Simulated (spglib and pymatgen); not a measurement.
Space group P4/mmm (No. 123); a = b = 3.985 Å, c = 20.041 Å, α = β = γ = 90.00°

| atom | site | symmetry | x | y | z |
|---|---|---|---|---|---|
| Hf | 2g | 4mm | 0.0000 | 0.0000 | 0.1959 |
| Hf | 2g | 4mm | 0.0000 | 0.0000 | 0.3991 |
| Pt | 1c | 4/mmm | 0.5000 | 0.5000 | 0.0000 |
| Pt | 2h | 4mm | 0.5000 | 0.5000 | 0.2004 |
| Pt | 2h | 4mm | 0.5000 | 0.5000 | 0.4001 |
| Pt | 4i | 2mm. | 0.0000 | 0.5000 | 0.1013 |
| Pt | 4i | 2mm. | 0.0000 | 0.5000 | 0.3001 |
| Pt | 2e | mmm. | 0.0000 | 0.5000 | 0.5000 |
| Pt | 1a | 4/mmm | 0.0000 | 0.0000 | 0.0000 |

### Question
Decompose the zone-centre vibrations into irreducible representations and say which are IR or Raman active.

### Answer
Point group 4/mmm, 20 atoms in the primitive cell, 60 modes. Γ = 6A1g + 2B1g + 8Eg + 9A2u + 3B2u + 12Eu. Acoustic: A2u + Eu. IR active: 8A2u + 11Eu. Raman active: 6A1g + 2B1g + 8Eg. Silent: 3B2u. (Labels as in phonopy's character tables, standard setting.)

Structure: Materials Project mp-1224475, relaxed with DFT. (spglib and pymatgen; tolerance 0.01 Å.)
